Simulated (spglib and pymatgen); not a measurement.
Film: Ga2Au, Fm-3m (No. 225), a = b = c = 6.1076 Å, α = β = γ = 90.00°.

Substrate: Pt, Fm-3m (No. 225), a = b = c = 3.9432 Å, α = β = γ = 90.00°; face (001).

Problem. Find a small coincidence cell for low-index faces of Ga2Au on Pt (001), and its misfit.

Solution. One answer among several that fit: lattice matching after Zur and McGill, cells up to 250 Å², about 3 % in length and 1 % in angle, strain as put on the film; geometry alone, chemistry at the interface ignored.

```
film face  film meshes  substrate meshes  area (Å²)  side 1 (Å)  side 2 (Å)  angle (°)  strain 1 (%)  strain 2 (%)
---------  -----------  ----------------  ---------  ----------  ----------  ---------  ------------  ------------
(001)                2                 5       38.9        6.23        6.23       90.0          +2.1          +2.1
(110)                8                27      209.9       14.22       15.02       79.5          -0.7          +0.4
(111)               12                25      194.4        8.82       22.48       78.7          +2.1          -1.6
(211)                4                23      178.8       11.50       16.26       73.1          +0.6          -2.8
```

Pt: Coordinates from mp-126 of the Materials Project (computed, not measured).

Structure: Materials Project mp-2776, relaxed with DFT. By spglib and pymatgen, symprec 0.01 Å.
